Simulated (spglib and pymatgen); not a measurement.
## Sm$_{3}$Hg in P6₃/mmc

```cif
data_Hg2Sm6
_chemical_formula_sum 'Sm6 Hg2'
_space_group_name_H-M_alt 'P63/mmc'
_space_group_IT_number 194
_space_group_name_Hall '-P 6c 2c'
_cell_length_a 6.99910
_cell_length_b 6.99910
_cell_length_c 5.47527
_cell_angle_alpha 90.000
_cell_angle_beta 90.000
_cell_angle_gamma 120.000
loop_
_atom_site_label
_atom_site_type_symbol
_atom_site_symmetry_multiplicity
_atom_site_Wyckoff_symbol
_atom_site_fract_x
_atom_site_fract_y
_atom_site_fract_z
_atom_site_occupancy
Sm1 Sm 6 h 0.17579 0.35158 0.25000 1
Hg1 Hg 2 d 0.66667 0.33333 0.25000 1
```

How many optical modes are there at Γ, of which symmetry, and which show in IR and Raman spectra?

Point group 6/mmm, 8 atoms in the primitive cell, 24 modes. Γ = A1g + A2g + 2B1g + E1g + 3E2g + 2A2u + B1u + B2u + 3E1u + E2u. Acoustic: A2u + E1u. IR active: A2u + 2E1u. Raman active: A1g + E1g + 3E2g. Silent: A2g + 2B1g + B1u + B2u + E2u. (Labels as in phonopy's character tables, standard setting.)

State what symmetry allows for the dielectric, piezoelectric and elastic tensors.


| Property | Value |
|---|---|
| Point group | 6/mmm |
| Centre of inversion | yes |
| Chiral (Sohncke) group | no |
| Spontaneous polarisation | forbidden |
| Dielectric tensor | 2 independent; non-zero ε11, ε22, ε33 |
| Piezoelectric tensor | all zero |
| Elastic tensor | 5 independent; non-zero C11, C12, C13, C22, C23, C33, C44, C55, C66 |

(Cartesian frame: a along x, b in the xy plane; Voigt indices.)

The structure is the DFT-relaxed one (GGA, GGA+U or r2SCAN) of Materials Project entry mp-980429. By spglib and pymatgen, symprec 0.01 Å.
